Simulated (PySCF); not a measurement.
Gas-phase reaction: 3 GeHCl + 6 Cl ⇌ GeH₃Cl + 2 GeCl₄

Energies from PySCF, thermal terms from the rigid-rotor harmonic-oscillator model, ideal gas at 1 bar. † marks an energy on the PBE0/def2-TZVP geometry and frequencies; other levels use their own. 6-31G* has spherical d functions here. Open shells (unrestricted): Cl (multiplicity 2, electronic degeneracy 6); the rest are closed-shell singlets. Spin-orbit splitting is ignored; it lowers the true energy and changes the entropy of Cl. B3LYP is the form with VWN-RPA correlation. Ge: all electrons, no relativistic terms. GeHCl: computed as isolated molecules; such fragments, hydroxides, amides, oligomers or adducts are transient or little studied in the gas. The harmonic model lacks anharmonicity and excited electronic states, which grow with temperature; levels with a mode under 35 cm⁻¹ are left out.

| level | ΔE electronic, kJ | ΔH°(298 K), kJ | ΔS°(298 K), J/K | ΔG°(1200 K), kJ |
|---|---|---|---|---|
| B3LYP/6-31G* | -1766 | -1742 | -837 | -744 |
| B3LYP/def2-TZVP† | -1826 | -1802 | -841 | -799 |
| M06-2X/def2-TZVP† | -2046 | -2022 | -841 | -1019 |
| PBE0/def2-SVP† | -1981 | -1957 | -841 | -954 |
| PBE0/def2-TZVP | -1992 | -1967 | -841 | -964 |
| r2SCAN/def2-TZVP† | -2042 | -2018 | -841 | -1015 |
| LDA/def2-TZVP† | -2323 | -2299 | -841 | -1296 |
ΔH° is lowest at LDA/def2-TZVP† and highest at B3LYP/6-31G*. No reference value is set beside these.
